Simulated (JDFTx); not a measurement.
| Item | Result |
|---|---|
| surface | YHg2(1 0 -1 0), Y outermost, slab composition Y3Hg4 |
| bulk | YHg2, P6/mmm, lattice of mp-30725 (not re-optimised) |
| slab | 7 atoms in 7 planes, 1x1, 8.5 Å between the outermost planes |
| in-plane cell | 3.492 × 4.882 Å, 17.05 Å² |
| cell height | 24.5 Å |
| sampling | 6×4×1 k mesh, Fermi smearing 0.01 Ha, no spin polarisation |

Whether this polymorph is the ambient one wasn't checked.

All numbers are PBE, GBRV ultrasoft potentials, plane waves to 20/100 Ha results from a modified build of JDFTx, not measurements. Vacuum. The outer atoms relax from bulk positions, keeping the cell's symmetry; the lattice is not PBE's own optimum in this code, and that strain can shift the moves by a few hundredths of an ångström. Input:

```
lattice \
  6.5987535518 0.0000000000 0.0000000000 \
  0.0000000000 9.2248681905 0.0000000000 \
  0.0000000000 0.0000000000 46.2982900533
coords-type Lattice
ion Hg 0.5000000000 0.7953521820 -0.1150362170 0
ion Hg 0.5000000000 0.2953521820 -0.0575181080 0
ion Hg 0.5000000000 0.2953521820 0.0575181080 0
ion Hg 0.5000000000 0.7953521820 0.1150362170 0
ion Y 0.0000000000 0.2953521820 -0.1725543250 1
ion Y 0.0000000000 0.7953521820 0.0000000000 0
ion Y 0.0000000000 0.2953521820 0.1725543250 1
ion-species pseudo/hg_pbe_v1.upf
ion-species pseudo/y_pbe_v1.4.upf
elec-cutoff 20 100
elec-ex-corr gga-PBE
coulomb-interaction Slab 001
coulomb-truncation-embed 0 0 0
kpoint-folding 6 4 1
elec-smearing Fermi 0.01
lcao-params 10
elec-n-bands 54
electronic-scf nIterations 100 energyDiffThreshold 1e-07
ionic-minimize nIterations 10 energyDiffThreshold 1e-5 knormThreshold 4e-4
dump-name vac.$VAR
dump End State Ecomponents EigStats BandEigs Forces ElecDensity IonicPositions Fillings Kpoints Dtot
```

Q: How far do the free atoms of the upper face move along the normal, and how much energy is released?

A: Y (atom 7) -0.31 Å (positive: outward). The free energy falls by 0.274 eV per cell, 129 mJ/m².
